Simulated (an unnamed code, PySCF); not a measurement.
Gas-phase reaction (SMILES): COB(F)F [difluoro(methoxy)borane] + O (H2O) -> OB(F)F [difluoroborinic acid] + CO (CH4O) [methanol]; water cleaves one B-O bond, a model of a ligand-exchange step.

Structures are relaxed separately at B3LYP-D3(BJ)/def2-TZVP in the unnamed code, one conformer each, not searched for the lowest. Valence correlation only, unless marked. Spin-orbit coupling is left out. No relativistic terms. Basis-set limits of correlation are two-point, X^-3; Hartree-Fock from the larger set. Thermal terms are rigid-rotor harmonic-oscillator values from B3LYP-D3(BJ) frequencies (unnamed code or PySCF) at 298.15 K and 1 atm. 1 Eh = 627.5095 kcal/mol.

| species | E, CCSD(T)/CBS(cc-pVTZ,cc-pVQZ) (unnamed code) (Eh) | E, PBE0-D4/def2-TZVPD (unnamed code + dftd4) (Eh) | H - E (Eh) | G - E (Eh) |
|---|---|---|---|---|
| COB(F)F | -339.56532 | -339.63592 | 0.05906 | 0.02296 |
| O (H2O) | -76.37426 | -76.38102 | 0.02495 | 0.00353 |
| OB(F)F | -300.32806 | -300.37491 | 0.02926 | -0.00168 |
| CO (CH4O) | -115.60979 | -115.64059 | 0.05533 | 0.02827 |

Problem. Work out ΔE and ΔH, ΔG, ΔS and the equilibrium constant at 298.15 K at the first level, then ΔH at the second.

Solution. 
1. ΔE = [(-300.32806) + (-115.60979)] - [(-339.56532) + (-76.37426)] = 0.00173 Eh = 1.1 kcal/mol at CCSD(T)/CBS(cc-pVTZ,cc-pVQZ).
2. The terms H - E add up to 0.00058 Eh, so ΔH = (0.00173 + (0.00058))×627.5095 = 1.4 kcal/mol.
3. The terms G - E add up to 0.00010 Eh, so ΔG = 1.1 kcal/mol, and ΔS = (0.00058 - (0.00010))×627509.5/298.15 = 1.0 cal/(mol K).
4. log10 K = -ΔG/(RT ln 10) = -0.8, with RT ln 10 = 1.3642 kcal/mol.
5. At PBE0-D4/def2-TZVPD the same steps give ΔE = 0.9 and ΔH = 1.3 kcal/mol, a shift of -0.1 from the first level.
6. These values are not checked against measurement here, since the tables used lack a sound gas-phase enthalpy of formation for at least one species.
